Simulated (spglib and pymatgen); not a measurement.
# Ba3Cu17AgP6 in C2/m

Space group C2/m (No. 12); a = 17.3905 Å, b = 5.8452 Å, c = 10.4473 Å, α = 90.00°, β = 123.70°, γ = 90.00°

```json
[
 {"atom": "Ba", "site": "2b", "symmetry": "2/m", "x": "0.0000", "y": "0.5000", "z": "0.0000"},
 {"atom": "Ba", "site": "4i", "symmetry": "m", "x": "0.3373", "y": "0.5000", "z": "0.0124"},
 {"atom": "Cu", "site": "8j", "symmetry": "1", "x": "0.1922", "y": "0.2478", "z": "0.3245"},
 {"atom": "Cu", "site": "8j", "symmetry": "1", "x": "0.0343", "y": "0.2678", "z": "0.3317"},
 {"atom": "Cu", "site": "8j", "symmetry": "1", "x": "0.3520", "y": "0.2293", "z": "0.3308"},
 {"atom": "Cu", "site": "4i", "symmetry": "m", "x": "0.1693", "y": "0.0000", "z": "0.5004"},
 {"atom": "Cu", "site": "2d", "symmetry": "2/m", "x": "0.0000", "y": "0.5000", "z": "0.5000"},
 {"atom": "Cu", "site": "4i", "symmetry": "m", "x": "0.3256", "y": "0.0000", "z": "0.5023"},
 {"atom": "Ag", "site": "2c", "symmetry": "2/m", "x": "0.5000", "y": "0.5000", "z": "0.5000"},
 {"atom": "P", "site": "4i", "symmetry": "m", "x": "0.0701", "y": "0.0000", "z": "0.2127"},
 {"atom": "P", "site": "4i", "symmetry": "m", "x": "0.4061", "y": "0.0000", "z": "0.2185"},
 {"atom": "P", "site": "4i", "symmetry": "m", "x": "0.2379", "y": "0.5000", "z": "0.2117"}
]
```

### Question
How many optical modes are there at Γ, of which symmetry, and which show in IR and Raman spectra?

### Answer
Point group 2/m, 27 atoms in the primitive cell, 81 modes. Γ = 21Ag + 15Bg + 18Au + 27Bu. Acoustic: Au + 2Bu. IR active: 17Au + 25Bu. Raman active: 21Ag + 15Bg. Silent: none. (Labels as in phonopy's character tables, standard setting.)

The structure is the DFT-relaxed one (GGA, GGA+U or r2SCAN) of Materials Project entry mp-1228373. By spglib and pymatgen, symprec 0.01 Å.
